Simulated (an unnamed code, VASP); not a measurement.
# Cross-check of RbHgCl3 between VASP and the unnamed code, part 2 of 2

One calculation is typed for both programs; each brings its own data sets and cutoff. How far apart do they land? The cell is invented: As first built, before any earlier steps moved the atoms (in the runner's words): it takes the CsHgCl3 structure with some of its atoms replaced by other elements, volume scaled by an estimate. It may not be a known or stable phase. The cell is taken from a series of VASP runs on this material, whose earlier steps may have relaxed, scaled or displaced it; both programs get it as it stands.

VASP 6.6.1 and the unnamed code.

So far. Step 2 (VASP: band structure, r2SCAN): The run ends at a pressure of 0.41 GPa, with forces up to 0.025 eV/Å.

### 3. The unnamed code: band structure, r2SCAN

Level of this step: the unnamed code beside VASP: Kohn-Sham DFT, plane waves, r2SCAN (unnamed code).

The unnamed code runs on its default PAW (the set named soft_2) files.

The same cell, functional, mesh and smearing now go to the unnamed code, which takes its cutoff from its data sets.

Contents of input.yaml:

```yaml
crystal:
  lattice:
    - [3.7300234392, 2.1535295486, 3.0391947212]
    - [-3.7300234392, 2.1535295486, 3.0391947212]
    - [0.0, -4.3070590972, 3.0391947212]
  atoms:
    - { symbol: Hg, position: [0.5188776147, 0.5188776147, 0.5188776147] }
    - { symbol: Rb, position: [0.0122231068, 0.0122231068, 0.0122231068] }
    - { symbol: Cl, position: [0.5144568778, 0.5144568778, 0.017985523] }
    - { symbol: Cl, position: [0.5144568778, 0.017985523, 0.5144568778] }
    - { symbol: Cl, position: [0.017985523, 0.5144568778, 0.5144568778] }
hamiltonian:
  xc: r2scan
  pseudopotentials: { kind: paw }
kpoints:
  mp_grid: { grid: [4, 4, 4] }
  band_path:
    path:
      - [0.0, 0.0, 0.0]
      - [0.13315, -0.13352, 0.13315]
      - [0.29958, -0.30042, 0.29958]
      - [0.46602, -0.46732, 0.46602]
      - [0.49944, -0.50056, 0.49944]
      - [0.49968, -0.50032, 0.49968]
      - [0.49991, -0.50009, 0.49991]
      - [0.49981, -0.36685, 0.49981]
      - [0.49935, -0.03398, 0.49935]
      - [0.49889, 0.29889, 0.49889]
      - [0.46537, 0.46537, 0.46537]
      - [0.29917, 0.29917, 0.29917]
      - [0.13296, 0.13296, 0.13296]
      - [0.0, 0.0, 0.0]
      - [0.16667, -0.16667, 0.0]
      - [0.3, -0.3, 0.0]
      - [0.46667, -0.46667, 0.0]
      - [0.50014, -0.49986, -0.09986]
      - [0.50037, -0.49963, -0.2663]
      - [0.5006, -0.4994, -0.43273]
      - [0.50079, -0.49921, -0.49921]
      - [0.50102, -0.49898, -0.49898]
      - [0.50125, -0.49875, -0.49875]
      - [0.5013, -0.46537, -0.46537]
      - [0.50083, -0.29917, -0.29917]
      - [0.50037, -0.13296, -0.13296]
      - [0.5, 0.0, 0.0]
      - [0.5, -0.16667, 0.16667]
      - [0.5, -0.33333, 0.33333]
      - [0.5, -0.5, 0.5]
    npoints: 1
scf:
  occupations: { method: gaussian, width: 0.05 }
  n_extra_bands: 8
output:
  forces: true
  stress: true
  eigenvalues: true
  write_density: true
  write_potential: true
  elf: true
  volumetric_format: npy
```

Run with:

```
> dft run input.yaml --threads 2 --pin off --max-ram 4608MiB --backend cpu --events-out ev --progress --plain --runs-dir out
```

Numbers of over 12 decimals in the logs are rounded to 6 here.

What it wrote:

```text
scf.n_extra_bands = 8 over 25 filled bands (N_el = 50.0): the run solves 33 bands
Engine: dft, x86_64-unknown-linux-gnu
Pseudopotentials: kind: paw
Pseudopotential: Hg, paw, valence charge 20, recommended cutoff 500 eV (meta_gga), Hg.paw
Pseudopotential: Rb, paw, valence charge 9, recommended cutoff 500 eV (meta_gga), Rb.paw
Pseudopotential: Cl, paw, valence charge 7, recommended cutoff 500 eV (meta_gga), Cl.paw
Functional definition: r2SCAN
  parameter k0 = 0.174
  parameter k1 = 0.065
  parameter a1 = 4.9479
  exchange = r2scan_x(k0 = k0, k1 = k1, a1 = a1)
  correlation = r2scan_c
Crystal: 5 atoms, lattice volume = 146.478 Å³
Basis set: ecut = 500 eV, 3743 PW (Γ), exchange–correlation on 160×160×160 points (64 copies of the dense FFT grid, shifted against one another)
Bands: 33, of which v1, the nominal top of the filled ones, is band 25 counted from 1 (24 counted from 0)
Symmetry: 6 space group operations
Space group: R3m (ITA 160), of the structure as read, at distance tolerance 5.3e-5 Å
k-points: 13 of 64 (time reversal used)
Non-local potential: Hg, projectors of the file, l = 0: 3, l = 1: 2, l = 2: 2, l = 3: 1
Non-local potential: Rb, projectors of the file, l = 0: 3, l = 1: 2, l = 2: 2
Non-local potential: Cl, projectors of the file, l = 0: 2, l = 1: 2, l = 2: 2
PAW form: soft (Blöchl's): semilocal exchange-correlation on the pseudo side does not see the compensation charge
PAW frozen core: Hg, regenerated for the run's functional (the file was generated under x = pbe(κ = 0.804, μ = 0.219515), c = pbe(β = 0.066725))
PAW frozen core: Rb, regenerated for the run's functional (the file was generated under x = pbe(κ = 0.804, μ = 0.219515), c = pbe(β = 0.066725))
PAW frozen core: Cl, regenerated for the run's functional (the file was generated under x = pbe(κ = 0.804, μ = 0.219515), c = pbe(β = 0.066725))
PAW one-centre angular grid: Hg, 590 points (default); XC on 160 Gauss nodes
PAW one-centre angular grid: Rb, 302 points (default); XC on 160 Gauss nodes
PAW one-centre angular grid: Cl, 302 points (default); XC on 160 Gauss nodes
Initial density: superposition of atomic densities (neutral atoms: chi_scale 0, normalization atom), corrected by the library's trained network
Initial wavefunctions: pseudopotential atomic-orbital guess
Functional: x = r2scan, c = r2scan; τ floored in thin density (d = 2e-4 eV/Å³)
SCF iter   1: F=—  HF=-20363.213072 eV  |F-HF|=—  |Δ(HF+E_count)|=         —  Δρ=5.77e-3  dr2=2.46e-2  dr2_τ=4.01e-2  ethr=1.77e-3  ⟨swp⟩=7.8  Hψ=2103  notcnv=0  defer=6
preconditioner: auto → LDOS  [insulator: Δε(μ)=1.347 eV  Ē_g=13.542 eV  σ=0.050 eV  W_gap=0.89  n_scr=26 (ndim 8)  ℏωp=19.4 eV  f_vac=0.082  D(μ)=1.59/eV (n_scr^D=6)  ε∞_Penn≈3.1  β→1.0]
SCF iter   2: F=—  HF=-20363.241098 eV  |F-HF|=—  |Δ(HF+E_count)|=   2.80e-2  Δρ=9.79e-4  dr2=1.50e-3  dr2_τ=3.55e-4  ethr=4.92e-5  ⟨swp⟩=2.1  Hψ=855  notcnv=0  defer=33
SCF iter   3: F=—  HF=-20363.240757 eV  |F-HF|=—  |Δ(HF+E_count)|=   3.41e-4  Δρ=5.16e-4  dr2=4.84e-4  dr2_τ=1.26e-5  ethr=3.00e-6  ⟨swp⟩=2.0  Hψ=666  notcnv=0  defer=33
SCF iter   4: F=—  HF=-20363.240652 eV  |F-HF|=—  |Δ(HF+E_count)|=   1.05e-4  Δρ=3.11e-4  dr2=1.77e-4  dr2_τ=7.60e-6  ethr=9.68e-7  ⟨swp⟩=2.2  Hψ=576  notcnv=0  defer=33
SCF iter   5: F=—  HF=-20363.240624 eV  |F-HF|=—  |Δ(HF+E_count)|=   2.80e-5  Δρ=1.74e-4  dr2=8.99e-5  dr2_τ=4.20e-6  ethr=3.54e-7  ⟨swp⟩=2.0  Hψ=594  notcnv=0  defer=33
SCF iter   6: F=—  HF=-20363.240594 eV  |F-HF|=—  |Δ(HF+E_count)|=   3.05e-5  Δρ=2.29e-5  dr2=1.03e-6  dr2_τ=6.26e-8  ethr=1.80e-7  ⟨swp⟩=2.0  Hψ=579  notcnv=0  defer=33
SCF iter   7: F=-20363.240594 eV  HF=-20363.240594 eV  |F-HF|=9.06e-9  |Δ(HF+E_count)|=   1.76e-7  Δρ=6.24e-6  dr2=3.61e-8  dr2_τ=9.96e-9  ethr=2.00e-10  ⟨swp⟩=16.3  Hψ=3708  notcnv=0
SCF 1 converged in 7 iterations: F = -20363.240594 eV  dr2 = 3.61e-8
  greatest PAW one-centre occupation: 1.001 electrons in one spin orbital (limit 2), on the Hg atom at site 0 (counted from 0), in its partial waves of l = 1
NSCF: frozen V_eff on 30 k-points
SCF converged after 7 iterations
Free energy (F): -20363.240594 eV
Harris-Foulkes:  -20363.240594 eV  (|F-HF|=9.06e-9)
Internal energy: -20363.238608 eV  (E = F + TS)
E sigma→0 (E₀):  -20363.239601 eV
Entropy (-TS):   -0.001985 eV (-0.397 meV/atom)
Fermi energy:    3.659741 eV
--- Per-component energies (eV) ---
  E_band       = -728.968872
  E_kinetic    = 1276.939304
  E_local      = -5438.235537  (includes V_loc(G=0)·N_el)
  E_nonlocal   = 334.316071
  E_hartree    = 2187.094632
  E_xc         = -643.742002
  E_vxc        = -842.247368  (∫ρ·V_xc dr)
  E_paw        = -14606.131122  (= ΣΔE_a)
  E_vpaw       = -483.078762  (= ΣTr[D̂ρ^β])
  E_aug_tail   = 0.000564  (compensation charges beyond the density's cutoff)
  E_vtau       = 49.156915  (kinetic-family band-sum trace: ∫τ·v_τ [+ j·A + Jᵃ·Aᵃ] dr)
  E_ewald      = -3472.775444
  E_core_change = -0.705075  (= ΣΔE_core)
  E_smearing   = -0.001985  (= −TS)
  E_closure    = -0.000000  (closes the sum)
  Σ components = -20363.240594   (vs F -20363.240594, Δ=0.00e0)
--- Forces (eV/Å), atoms counted from 1 ---
  atom   1  Hg     0.00000000     0.00000000    -0.00915390
  atom   2  Rb     0.00000000     0.00000000     0.01621056
  atom   3  Cl    -0.00000000     0.02685891    -0.00234806
  atom   4  Cl     0.02326050    -0.01342945    -0.00234806
  atom   5  Cl    -0.02326050    -0.01342945    -0.00234806
  max |Σ_I F_I| component: 1.25e-5 eV/Å
--- Stress (GPa, compression-positive) ---
        0.262891       0.000000       0.000000
        0.000000       0.262891       0.000000
        0.000000      -0.000000       0.302081
  P = ⅓ Tr σ = 0.2760 GPa (2.760 kbar)
--- Band table (eV; the first three rows and the last of 13) ---
  k-point 0: bands = [... 21 lower, 1.9290, 2.0975, 2.0975, 2.1020, 3.4947, 8.7129, 10.1439, 10.1439, ... 4 higher]
  k-point 1: bands = [... 21 lower, 1.9301, 1.9331, 2.0619, 2.0650, 4.9854, 9.3682, 10.5474, 10.6861, ... 4 higher]
  k-point 2: bands = [... 21 lower, 1.9777, 1.9782, 1.9831, 1.9895, 6.6940, 10.3801, 10.9602, 11.3876, ... 4 higher]
  k-point 12: bands = [... 21 lower, 2.5118, 2.5135, 3.6157, 3.6157, 9.5414, 9.6233, 9.6233, 9.8306, ... 4 higher]
```

Elapsed: 11 s, on 2 threads of AMD EPYC 7R43, shared host; peak memory 0.68 GiB.

The column dr2 measures how far the density is from self-consistency, as an energy; F and HF (Harris–Foulkes) agree once it is small.

### 4. Comparison

Known differences besides the potentials themselves: VASP keeps PBE cores, the unnamed code makes them for the functional; the data sets hold 50 valence electrons in the unnamed code (default PAW (the set named soft_2) files) and 42 in VASP; the cutoff is 500 eV in the unnamed code and 400 eV in VASP. Total energies have different zeros and are not compared.

Compared:

| quantity | unnamed code | VASP | difference |
| --- | --- | --- | --- |
| pressure (GPa) | 0.28 | 0.41 | -0.13 |

At this near-relaxed geometry the largest component of a force difference is 3 meV/Å. Levels from 3 eV below to 2 eV above the Fermi level differ by 9 meV r.m.s. and 38 meV at most; each VASP level is matched to the nearest of the unnamed code, which flatters the figure a little.

### 5. Outcome

```json
{
 "r.m.s. difference of levels near the Fermi level (band structure, r2SCAN)": "8.7 meV"
}
```

**Reading.** The r.m.s. difference of levels near the Fermi level is 8.7 meV (band structure, r2SCAN), within the 80 meV picked in this series as the mark of a large difference. How closely two codes agree says nothing of how well the functional describes the real material.

[Lines on the potential files, build, host, timing and source positions are cut from VASP's logs without a mark.]

[Logs are printed without paths, hosts, clocks, repeated set-up lines and the standing remarks that a program may print on its own settings, such as how far it seeks lower states.]

[Hosts, paths, dates, database ids (printed as entryN), source tags and the programs' standing remarks are cut or masked in the printed files.]
